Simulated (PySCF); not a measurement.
Gas-phase reaction: 3 CH2F2 + 6 CH ⇌ 3 CH2CF2 + C3H6 (propylene)

Energies from PySCF (xtb for GFN2), thermal terms from the rigid-rotor harmonic-oscillator model, ideal gas at 1 bar. † marks an energy on the PBE0/def2-TZVP geometry and frequencies; other levels use their own. 6-31G* has spherical d functions here. Open shells (unrestricted): CH (multiplicity 2); the rest are closed-shell singlets. GFN2 has no spin-polarisation term. Spin-orbit splitting is ignored; it lowers the true energy and changes the entropy of CH. B3LYP is the form with VWN-RPA correlation. Warning, spin contamination: CH (B3LYP/def2-TZVP†, PBE/def2-TZVP†, PBE0/def2-QZVP†, PBE0/def2-SVP†, r2SCAN/def2-TZVP†, ωB97X-V/def2-TZVP†).

```
level               ΔH°(298 K), kJ
------------------  --------------
B3LYP/6-31G*                 -3291
B3LYP/def2-TZVP†               ___
GFN2-xTB                       ___
PBE/def2-TZVP†                 ___
PBE0/def2-QZVP†              -3351
PBE0/def2-SVP†               -3452
r2SCAN/def2-TZVP†            -3335
ωB97X-V/def2-TZVP†             ___
```

What belongs in the gaps?


- B3LYP/def2-TZVP†, ΔH°(298 K), kJ: -3213
- GFN2-xTB, ΔH°(298 K), kJ: -3829
- PBE/def2-TZVP†, ΔH°(298 K), kJ: -3438
- ωB97X-V/def2-TZVP†, ΔH°(298 K), kJ: -3260
